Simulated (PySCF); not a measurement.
Gas-phase reaction: 2 CH3F + 4 CH3C(CH3)2CH3 = CH3CHF2 + 5 C4H10 (isobutane)

Energies from PySCF, thermal terms from the rigid-rotor harmonic-oscillator model, ideal gas at 1 bar. † marks an energy on the PBE0/def2-TZVP geometry and frequencies; other levels use their own. MP2 freezes the core. 6-31G* has spherical d functions here. All species are closed-shell singlets. B3LYP is the form with VWN-RPA correlation. MP2 isn't extrapolated to the basis-set limit.

```
level               ΔH°(298 K), kJ
------------------  --------------
B3LYP/6-31G*                   -90
BLYP/def2-TZVP†                -79
HF/6-31G*                      -89
HF/def2-TZVP†                    ?
MP2/def2-SVP†                    ?
MP2/def2-TZVPP†                -22
PBE/def2-TZVP†                   ?
PBE0/def2-SVP†                   ?
LDA/def2-TZVP†                 -52
ωB97M-V/def2-TZVP†             -43
```

Question: Complete the blanks.

Answer: 
- HF/def2-TZVP†, ΔH°(298 K), kJ: -76
- MP2/def2-SVP†, ΔH°(298 K), kJ: -37
- PBE/def2-TZVP†, ΔH°(298 K), kJ: -70
- PBE0/def2-SVP†, ΔH°(298 K), kJ: -82
